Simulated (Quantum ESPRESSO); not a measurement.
## Input and output of a self-consistent single point for CdF2 (Fm-3m, 3 atoms in the cell) (Quantum ESPRESSO)

Computed with PBE, PseudoDojo standard norm-conserving (PBE) pseudopotentials (plane waves; Quantum ESPRESSO).

This input was run:

```fortran
&CONTROL
    calculation = 'scf'
    prefix = 'scf'
    outdir = './out'
    pseudo_dir = './'
    tprnfor = .true.
    tstress = .true.
/
&SYSTEM
    ibrav = 2
    A = 5.383756000
    nat = 3
    ntyp = 2
    ecutwfc = 105
    occupations = 'fixed'
    nbnd = 25
/
&ELECTRONS
    conv_thr = 1.0d-10
    mixing_beta = 0.4
/
ATOMIC_SPECIES
Cd   112.4140  Cd.upf
F     18.9984  F.upf
ATOMIC_POSITIONS {crystal}
Cd    0.000000000    0.000000000    0.000000000
F     0.250000000    0.250000000    0.250000000
F     0.750000000    0.750000000    0.750000000
K_POINTS {automatic}
7 7 7  0 0 0
```

Output (repeated stretches shortened):

```
     G-vector sticks info
     --------------------
     sticks:   dense  smooth     PW     G-vecs:    dense   smooth      PW
     Sum        1507    1507    433                38421    38421    5961

     bravais-lattice index     =            2
     lattice parameter (alat)  =      10.1738  a.u.
     unit-cell volume          =     263.2648 (a.u.)^3
     number of atoms/cell      =            3
     number of atomic types    =            2
     number of electrons       =        34.00
     number of Kohn-Sham states=           25
     kinetic-energy cutoff     =     105.0000  Ry
     charge density cutoff     =     420.0000  Ry
     scf convergence threshold =      1.0E-10
     mixing beta               =       0.4000
     number of iterations used =            8  plain     mixing
     Exchange-correlation= PBE
                           (   1   4   3   4   0   0   0)

     crystal axes: (cart. coord. in units of alat)
               a(1) = (  -0.500000   0.000000   0.500000 )
               a(2) = (   0.000000   0.500000   0.500000 )
               a(3) = (  -0.500000   0.500000   0.000000 )

     reciprocal axes: (cart. coord. in units 2 pi/alat)
               b(1) = ( -1.000000 -1.000000  1.000000 )
               b(2) = (  1.000000  1.000000  1.000000 )
               b(3) = ( -1.000000  1.000000 -1.000000 )

     ./Cd.upf
     Pseudo is Norm-conserving + core correction, Zval = 20.0
     Using radial grid of 1368 points,  6 beta functions with:

     ./F.upf
     Pseudo is Norm-conserving + core correction, Zval =  7.0
     Using radial grid of  832 points,  5 beta functions with:

     atomic species   valence    mass     pseudopotential
     Cd               20.00   112.41400     Cd( 1.00)
     F                 7.00    18.99840     F ( 1.00)

     48 Sym. Ops., with inversion, found

   Cartesian axes

     site n.     atom                  positions (alat units)
         1        Cd     tau(   1) = (   0.0000000   0.0000000   0.0000000  )
         2        F      tau(   2) = (  -0.2500000   0.2500000   0.2500000  )
         3        F      tau(   3) = (  -0.7500000   0.7500000   0.7500000  )

     number of k points=    20
                       cart. coord. in units 2pi/alat
        k(    1) = (   0.0000000   0.0000000   0.0000000), wk =   0.0058309
        k(    2) = (  -0.1428571   0.1428571  -0.1428571), wk =   0.0466472
        k(    3) = (  -0.2857143   0.2857143  -0.2857143), wk =   0.0466472
   [... 17 lines left out ...]

     Dense  grid:    38421 G-vectors     FFT dimensions: (  48,  48,  48)

     Initial potential from superposition of free atoms

     starting charge      33.9997, renormalised to      34.0000

     Self-consistent Calculation

     iteration #  1     ecut=   105.00 Ry     beta= 0.40
     Davidson diagonalization with overlap
     ethr =  1.00E-02,  avg # of iterations =  5.4

     total energy              =    -449.34222500 Ry
     estimated scf accuracy    <       0.38534211 Ry

     iteration #  2     ecut=   105.00 Ry     beta= 0.40
     Davidson diagonalization with overlap
     ethr =  1.13E-03,  avg # of iterations =  2.0

     total energy              =    -449.42605815 Ry
     estimated scf accuracy    <       0.01992097 Ry

     iteration #  3     ecut=   105.00 Ry     beta= 0.40
     Davidson diagonalization with overlap
     ethr =  5.86E-05,  avg # of iterations =  2.3

     total energy              =    -449.42604316 Ry
     estimated scf accuracy    <       0.00560285 Ry

   [... 6 blocks of this kind left out ...]

     iteration # 10     ecut=   105.00 Ry     beta= 0.40
     Davidson diagonalization with overlap
     ethr =  3.95E-12,  avg # of iterations =  2.5

     total energy              =    -449.42644639 Ry
     estimated scf accuracy    <          1.1E-10 Ry

     iteration # 11     ecut=   105.00 Ry     beta= 0.40
     Davidson diagonalization with overlap
     ethr =  3.25E-13,  avg # of iterations =  2.4

     End of self-consistent calculation

          k = 0.0000 0.0000 0.0000 (  4813 PWs)   bands (ev):

   -91.8688 -52.9656 -52.9656 -52.9656 -14.1790 -13.0715   0.9661   0.9661
     0.9661   2.1767   2.1767   5.5873   5.5873   5.5873   6.0731   6.0731
     6.0731   9.6982  19.3176  19.3176  19.3176  24.2784  26.5232  26.5232
    30.0269

          k =-0.1429 0.1429-0.1429 (  4780 PWs)   bands (ev):

   -91.8687 -52.9661 -52.9657 -52.9657 -14.1141 -13.1287   1.0417   1.0417
     1.1808   2.1546   2.1546   5.0135   5.4530   5.4530   5.9161   6.0870
     6.0870  10.4296  18.4350  19.6154  19.6154  25.5089  26.0095  26.0095
    29.7201

   [... 18 blocks of this kind left out ...]

     highest occupied, lowest unoccupied level (ev):     6.5070    9.6982

!    total energy              =    -449.42644639 Ry
     estimated scf accuracy    <          1.7E-11 Ry

     The total energy is the sum of the following terms:
     one-electron contribution =    -231.39718561 Ry
     hartree contribution      =     131.77638557 Ry
     xc contribution           =     -70.74251552 Ry
     ewald contribution        =    -279.06313082 Ry

     convergence has been achieved in  11 iterations

     Forces acting on atoms (cartesian axes, Ry/au):

     atom    1 type  1   force =    -0.00000000   -0.00000000    0.00000000
   [... zero for the other atoms too ...]

     Total force =     0.000000     Total SCF correction =     0.000000

          total   stress  (Ry/bohr**3)                   (kbar)     P=       55.28
   0.00037582   0.00000000   0.00000000           55.28        0.00        0.00
   0.00000000   0.00037582  -0.00000000            0.00       55.28       -0.00
   0.00000000  -0.00000000   0.00037582            0.00       -0.00       55.28

   JOB DONE.
```

The run converged in 11 iterations.

The starting cell comes from a database of computed structures (which also holds hypothetical and non-ambient phases and stackings), without a prior relaxation at this level. Its lattice was rescaled by a random factor within 2.5 % of one. With a pressure of about 6 GPa the cell is away from its equilibrium volume at this level.

Cost on one core of a shared machine: roughly 50 s.
